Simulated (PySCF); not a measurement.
Gas-phase reaction: 2 SnCl3 → SnCl2 + SnCl4

Method: PySCF energies (xtb for GFN2) plus ideal-gas RRHO corrections (1 bar). † marks an energy on the PBE0/def2-TZVP geometry and frequencies; other levels use their own. MP2 freezes the core. Open shells (unrestricted): SnCl3 (multiplicity 2); the rest are closed-shell singlets. GFN2 has no spin-polarisation term. Sn: scalar-relativistic def2 core potential, no spin-orbit coupling. SnCl3: computed as isolated molecules; such fragments, hydroxides, amides, oligomers or adducts are transient or little studied in the gas. MP2 isn't extrapolated to the basis-set limit.

MP2/def2-SVP† gives ΔH°(298 K) = -165 kJ.

**Question.** What do PBE/def2-TZVP†, GFN2-xTB, r2SCAN/def2-TZVP† give?

**Answer.** PBE/def2-TZVP†: -142 kJ; GFN2-xTB: -83 kJ; r2SCAN/def2-TZVP†: -140 kJ. For scale, ΔH°(298 K) is -165 kJ at this level, -166 kJ at ωB97M-V/def2-TZVP†, and runs from -191 to -83 kJ over the 17 levels computed.
